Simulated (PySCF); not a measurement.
Homolysis of single bonds, series SiH2(OH)-X. All species are isolated molecules in the gas phase. One relaxed conformer stands for each flexible species; it need not be the lowest. Strings in code marks are SMILES.

Method: PBE0-D4/def2-TZVP (PySCF). 

```tsv
species	highest occupied spin orbital (eV)
whole molecule (`C[SiH2]O` (C–Si–O–H torsion 70°))	–
radical fragment (`C[SiH2]`)	-5.90
whole molecule (`O[SiH2]Cl` (H–O–Si–Cl torsion 61°))	–
radical fragment (`[SiH2]([O])O` (O–Si–O–H torsion 179°))	(withheld)
whole molecule (`[SiH2](C#N)O`)	–
radical fragment (`N#C[SiH2]`)	-7.21
whole molecule (`O=C(O)[SiH2]O`)	–
whole molecule (`C=C[SiH2]O` (C–C–Si–O torsion 6°, C–Si–O–H torsion 73°))	–
```

Question: Some entries are withheld; supply them.

Answer: 
- radical fragment (`[SiH2]([O])O` (O–Si–O–H torsion 179°)), highest occupied spin orbital (eV): -9.11
